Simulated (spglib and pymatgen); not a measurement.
Simulated powder pattern, Cu Kα, λ = 1.54184 Å (kinematic, ideal powder, no thermal factors, no anomalous dispersion; the 14 strongest lines at most, above 1 %, up to 2θ = 90°):

| 2θ (°) | I/Imax (%) |
|---|---|
| 20.24 | 35 |
| 23.41 | 7.4 |
| 33.35 | 100 |
| 39.32 | 17 |
| 41.15 | 3.3 |
| 47.88 | 19 |
| 52.48 | 7.1 |
| 53.96 | 3.4 |
| 59.60 | 36 |
| 63.62 | 5.4 |
| 70.04 | 12 |
| 73.76 | 5.2 |
| 79.82 | 16 |
| 89.30 | 4.2 |

Which structure gives this pattern?
A) SrHI, P4/nmm, origin choice 1 (No. 129), a = b = 4.2896 Å, c = 9.0978 Å, α = β = γ = 90.00°
B) Sr2H6Ru, Fm-3m (No. 225), a = b = c = 7.5997 Å, α = β = γ = 90.00°
C) Sr(GeRu)2, I4/mmm (No. 139), a = b = 4.3217 Å, c = 10.3343 Å, α = β = γ = 90.00°
D) Sr2H3I, P-3m1 (No. 164), a = b = 4.2427 Å, c = 7.6828 Å, α = β = 90.00°, γ = 120.00°

B, Sr2H6Ru, Fm-3m (No. 225), a = b = c = 7.5997 Å, α = β = γ = 90.00°

Other candidates: SrHI, DFT-relaxed, Materials Project mp-24205; Sr2H3I, DFT-relaxed, Materials Project mp-1019269; Sr(GeRu)2, DFT-relaxed, Materials Project mp-19787.

Coordinates from mp-24292 of the Materials Project (computed, not measured). Worked out with spglib and pymatgen to 0.01 Å.
